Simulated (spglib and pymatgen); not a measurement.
Film: HoAgSn, P6₃mc (No. 186), a = b = 4.6872 Å, c = 7.3827 Å, α = β = 90.00°, γ = 120.00°.

Substrate: InP, F-43m (No. 216), a = b = c = 5.9039 Å, α = β = γ = 90.00°; face (110).

Q: Find a small coincidence cell for low-index faces of HoAgSn on InP (110), and its misfit.

A: One answer among several that fit: lattice matching after Zur and McGill, cells up to 250 Å², about 3 % in length and 1 % in angle, strain as put on the film; geometry alone, chemistry at the interface ignored.

```json
[
 {"film face": "(001)", "film meshes": "5", "substrate meshes": "4", "area (Å²)": "98.6", "side 1 (Å)": "8.35", "side 2 (Å)": "12.52", "angle (°)": "70.5", "strain 1 (%)": "+2.8", "strain 2 (%)": "+1.0"},
 {"film face": "(100)", "film meshes": "none", "substrate meshes": "–", "area (Å²)": "–", "side 1 (Å)": "–", "side 2 (Å)": "–", "angle (°)": "–", "strain 1 (%)": "–", "strain 2 (%)": "–"},
 {"film face": "(110)", "film meshes": "4", "substrate meshes": "10", "area (Å²)": "246.5", "side 1 (Å)": "8.35", "side 2 (Å)": "29.52", "angle (°)": "90.0", "strain 1 (%)": "+2.8", "strain 2 (%)": "-0.0"},
 {"film face": "(101)", "film meshes": "6", "substrate meshes": "10", "area (Å²)": "246.5", "side 1 (Å)": "14.46", "side 2 (Å)": "17.71", "angle (°)": "74.2", "strain 1 (%)": "+2.8", "strain 2 (%)": "+1.3"}
]
```

InP: The structure is the DFT-relaxed one (GGA, GGA+U or r2SCAN) of Materials Project entry mp-20351.

Structure: Materials Project mp-4311, relaxed with DFT. By spglib and pymatgen, symprec 0.01 Å.
